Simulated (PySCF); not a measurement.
BeF, SMILES [Be+][F], charge +1. Heavy atoms are numbered as in [Be+:1][F:2].

Geometry: PBE0-D3(BJ)/def2-TZVPD. The spin state was assumed, not searched.

Calculation: PySCF with M06-2X/def2-TZVPD.

Mulliken values depend strongly on the basis, most of all with diffuse functions as here. ESP charges are fitted to the potential on shells at 1.4 to 2.0 van der Waals radii. Atomic charges (e), one atom of each kind:

```tsv
atom	IAO	meta-Löwdin	ESP fit	Mulliken
Be1	1.87	1.76	___	0.79
F2	-0.87	-0.76	___	0.21
```

### Question
Complete the blanks. (An estimate is asked for; the answer gives what the named calculation found.)

### Answer

- Be1, ESP fit: 1.53
- F2, ESP fit: -0.53
